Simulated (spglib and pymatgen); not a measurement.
Space group Ccce, origin choice 1 (No. 68); a = 6.4574 Å, b = 11.4729 Å, c = 6.4625 Å, α = 90.00°, β = 90.00°, γ = 90.00°

```tsv
atom	site	symmetry	x	y	z
Sn	16i	1	0.1662	0.1258	0.1651
Pt	4b	222	0.5000	0.5000	0.5000
```

All Pt atoms are moved by 0.15 Å along [001], the rest is kept.

### Question
Which space group has the crystal after this change?

### Answer
Orthorhombic, point group mm2 (order 4, from 8), Pearson symbol oS20. (No energy is implied.) Sites in one of the equivalent settings:

Space group Ccc2 (No. 37); a = 6.457 Å, b = 11.473 Å, c = 6.462 Å, α = 90.00°, β = 90.00°, γ = 90.00°

```json
[
 {"atom": "Sn", "site": "8d", "symmetry": "1", "x": "0.0838", "y": "0.1242", "z": "0.1651"},
 {"atom": "Sn", "site": "8d", "symmetry": "1", "x": "0.0838", "y": "0.6242", "z": "0.3349"},
 {"atom": "Pt", "site": "4c", "symmetry": "..2", "x": "0.2500", "y": "0.2500", "z": "0.5232"}
]
```

The structure is the DFT-relaxed one (GGA, GGA+U or r2SCAN) of Materials Project entry mp-20662. Worked out with spglib and pymatgen to 0.01 Å.
